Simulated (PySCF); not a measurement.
Gas-phase reaction: P₂ + 6 H = 2 PH₃

Method: PySCF energies (xtb for GFN2) plus ideal-gas RRHO corrections (1 bar). Table values come from the NASA 1993 polynomials. † marks an energy on the PBE0/def2-TZVP geometry and frequencies; other levels use their own. CCSD(T) freezes the core. 6-31G* has spherical d functions here. Open shells (unrestricted): H (multiplicity 2); the rest are closed-shell singlets. GFN2 has no spin-polarisation term. B3LYP is the form with VWN-RPA correlation. CCSD(T) isn't extrapolated to the basis-set limit; its ΔH°(298 K) is -1375.6 kJ in def2-SVP and -1434.6 kJ in def2-TZVPP. The harmonic model lacks anharmonicity and excited electronic states, which grow with temperature; levels with a mode under 35 cm⁻¹ are left out. The table's entry may be an old estimate for P₂ (not checked at source).

ΔH° and ΔS° at 298 K: table -1441 kJ, -486 J/K; B3LYP/6-31G* -1453 kJ, -486 J/K; BLYP/def2-TZVP† -1425 kJ, -486 J/K; CCSD(T)/def2-SVP† -1376 kJ, -486 J/K; GFN2-xTB -1719 kJ, -487 J/K.

Problem. With the heat capacities included, give log10 K at 800, 1000, 1200, 1400, 1800 K for each.

Solution. 
```tsv
T (K)	table	B3LYP/6-31G*	BLYP/def2-TZVP†	CCSD(T)/def2-SVP†	GFN2-xTB
800	67.3	68.1	66.3	63.1	85.4
1000	48.1	48.6	47.2	44.7	62.5
1200	35.2	35.6	34.5	32.3	47.2
1400	25.9	26.3	25.3	23.5	36.2
1800	13.5	13.8	13.1	11.6	21.5
```
Ten kJ in ΔG° is worth 0.65 decades in K at 800 K and 0.29 at 1800 K. Holding ΔH° and ΔS° at their 298 K values would give 16.4 (table), 16.8 (B3LYP/6-31G*), 16.0 (BLYP/def2-TZVP†) at 1800 K.
